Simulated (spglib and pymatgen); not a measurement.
This cell was written in a non-standard basis with a shifted origin.

```
Nb3Al2C
1.0
    0.00000    -7.13021     0.00000
   -7.13021     0.00000     7.13021
    0.00000     7.13021    -7.13021
Al C Nb
8 4 12
Direct
  0.47037   0.93383   0.37908
  0.35899   0.82245   0.01770
  0.35899   0.68383   0.37908
  0.74761   0.07245   0.15632
  0.35899   0.18383   0.51770
  0.63623   0.32245   0.15632
  0.74761   0.43383   0.01770
  0.74761   0.57245   0.51770
  0.05330   0.12814   0.01770
  0.05330   0.37814   0.76770
  0.05330   0.87814   0.51770
  0.55330   0.62814   0.76770
  0.21258   0.37814   0.34734
  0.55330   0.62814   0.18806
  0.21258   0.45778   0.67698
  0.21258   0.70778   0.59734
  0.05330   0.95778   0.76770
  0.89402   0.87814   0.93806
  0.89402   0.79850   0.18806
  0.55330   0.20778   0.34734
  0.55330   0.04850   0.76770
  0.89402   0.54850   0.85842
  0.05330   0.12814   0.59734
  0.05330   0.29850   0.93806
```

**Question.** Determine the space group and list the independent atoms.

**Answer.** Cubic, point group 432, Pearson symbol cP24; the primitive cell holds 24 atoms. Sites, in one of the equivalent choices of origin:

Space group P4₁32 (No. 213); a = 7.1302 Å, b = 7.1302 Å, c = 7.1302 Å, α = 90.00°, β = 90.00°, γ = 90.00°

| atom | site | symmetry | x | y | z |
|---|---|---|---|---|---|
| Al | 8c | .3. | 0.0693 | 0.0693 | 0.0693 |
| Nb | 12d | ..2 | 0.1250 | 0.2046 | 0.4546 |
| C | 4a | .32 | 0.3750 | 0.3750 | 0.3750 |

Coordinates from mp-1190604 of the Materials Project (computed, not measured). (spglib and pymatgen; tolerance 0.01 Å.)
